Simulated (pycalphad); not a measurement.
CALPHAD calculation (pycalphad, COST 507 light-alloy database (1999)), 1 atm. The data set is of 1999 and partly superseded. Diffusion is slow at the low end, where real alloys seldom reach equilibrium.

Cu-8.3Al (at.%): equilibrium cooling sequence

```tsv
T (K)	phases above	phases below
1351.8	liquid	fcc + liquid
1350.2	fcc + liquid	fcc
```

Changes were sought between steps of 20 K, so a narrower field can be missed.
